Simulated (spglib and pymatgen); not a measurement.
**Ba₂LaReO₆ in Fm-3m**

Space group Fm-3m (No. 225); a = 8.690 Å, b = 8.690 Å, c = 8.690 Å, α = 90.00°, β = 90.00°, γ = 90.00°

```json
[
 {"atom": "Ba", "site": "8c", "symmetry": "-43m", "x": "0.2500", "y": "0.2500", "z": "0.2500"},
 {"atom": "La", "site": "4b", "symmetry": "m-3m", "x": "0.5000", "y": "0.5000", "z": "0.5000"},
 {"atom": "Re", "site": "4a", "symmetry": "m-3m", "x": "0.0000", "y": "0.0000", "z": "0.0000"},
 {"atom": "O", "site": "24e", "symmetry": "4m.m", "x": "0.0000", "y": "0.0000", "z": "0.2284"}
]
```

**Question.** Generate every atomic position in the conventional cell.

**Answer.** 40 atoms, in fractional coordinates:

| atom | x | y | z |
|---|---|---|---|
| Ba | 0.2500 | 0.2500 | 0.2500 |
| Ba | 0.2500 | 0.2500 | 0.7500 |
| Ba | 0.2500 | 0.7500 | 0.2500 |
| Ba | 0.2500 | 0.7500 | 0.7500 |
| Ba | 0.7500 | 0.2500 | 0.2500 |
| Ba | 0.7500 | 0.2500 | 0.7500 |
| Ba | 0.7500 | 0.7500 | 0.2500 |
| Ba | 0.7500 | 0.7500 | 0.7500 |
| La | 0.0000 | 0.0000 | 0.5000 |
| La | 0.0000 | 0.5000 | 0.0000 |
| La | 0.5000 | 0.0000 | 0.0000 |
| La | 0.5000 | 0.5000 | 0.5000 |
| Re | 0.0000 | 0.0000 | 0.0000 |
| Re | 0.0000 | 0.5000 | 0.5000 |
| Re | 0.5000 | 0.0000 | 0.5000 |
| Re | 0.5000 | 0.5000 | 0.0000 |
| O | 0.0000 | 0.0000 | 0.2284 |
| O | 0.0000 | 0.0000 | 0.7716 |
| O | 0.0000 | 0.2284 | 0.0000 |
| O | 0.0000 | 0.2716 | 0.5000 |
| O | 0.0000 | 0.5000 | 0.2716 |
| O | 0.0000 | 0.5000 | 0.7284 |
| O | 0.0000 | 0.7284 | 0.5000 |
| O | 0.0000 | 0.7716 | 0.0000 |
| O | 0.2284 | 0.0000 | 0.0000 |
| O | 0.2284 | 0.5000 | 0.5000 |
| O | 0.2716 | 0.0000 | 0.5000 |
| O | 0.2716 | 0.5000 | 0.0000 |
| O | 0.5000 | 0.0000 | 0.2716 |
| O | 0.5000 | 0.0000 | 0.7284 |
| O | 0.5000 | 0.2284 | 0.5000 |
| O | 0.5000 | 0.2716 | 0.0000 |
| O | 0.5000 | 0.5000 | 0.2284 |
| O | 0.5000 | 0.5000 | 0.7716 |
| O | 0.5000 | 0.7284 | 0.0000 |
| O | 0.5000 | 0.7716 | 0.5000 |
| O | 0.7284 | 0.0000 | 0.5000 |
| O | 0.7284 | 0.5000 | 0.0000 |
| O | 0.7716 | 0.0000 | 0.0000 |
| O | 0.7716 | 0.5000 | 0.5000 |

Structure: Materials Project mp-20958, relaxed with DFT. Analysis: spglib and pymatgen, 0.01 Å.
